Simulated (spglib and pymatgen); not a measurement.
```yaml
crystal:
  lattice:
    - [5.58246, 0.00000, 0.00000]
    - [0.00000, 6.00076, 0.00000]
    - [0.00000, 0.00000, 10.05372]
  atoms:
    - { symbol: Na, position: [0.84574, 0.33628, 0.71576] }
    - { symbol: Na, position: [0.65426, 0.66372, 0.21576] }
    - { symbol: Na, position: [0.34574, 0.16372, 0.28424] }
    - { symbol: Na, position: [0.15426, 0.83628, 0.78424] }
    - { symbol: Na, position: [0.11667, 0.61322, 0.41764] }
    - { symbol: Na, position: [0.38333, 0.38678, 0.91764] }
    - { symbol: Na, position: [0.61667, 0.88678, 0.58236] }
    - { symbol: Na, position: [0.88333, 0.11322, 0.08236] }
    - { symbol: P, position: [0.61339, 0.44319, 0.46598] }
    - { symbol: P, position: [0.88661, 0.55681, 0.96598] }
    - { symbol: P, position: [0.11339, 0.05681, 0.53402] }
    - { symbol: P, position: [0.38661, 0.94319, 0.03402] }
    - { symbol: P, position: [0.34689, 0.32063, 0.61659] }
    - { symbol: P, position: [0.15311, 0.67937, 0.11659] }
    - { symbol: P, position: [0.84689, 0.17937, 0.38341] }
    - { symbol: P, position: [0.65311, 0.82063, 0.88341] }
```

Give it as an XYZ file.


```xyz
16
Lattice="5.5825 0.0000 0.0000 0.0000 6.0008 0.0000 0.0000 0.0000 10.0537" Properties=species:S:1:pos:R:3 pbc="T T T"
Na     4.7213     2.0179     7.1961
Na     3.6524     3.9828     2.1692
Na     1.9301     0.9824     2.8577
Na     0.8612     5.0183     7.8845
Na     0.6513     3.6798     4.1988
Na     2.1399     2.3210     9.2257
Na     3.4425     5.3214     5.8549
Na     4.9312     0.6794     0.8280
P      3.4242     2.6595     4.6848
P      4.9495     3.3413     9.7117
P      0.6330     0.3409     5.3689
P      2.1582     5.6599     0.3420
P      1.9365     1.9240     6.1990
P      0.8547     4.0767     1.1722
P      4.7277     1.0764     3.8547
P      3.6460     4.9244     8.8816
```

Coordinates from mp-7440 of the Materials Project (computed, not measured). Worked out with spglib and pymatgen to 0.01 Å.
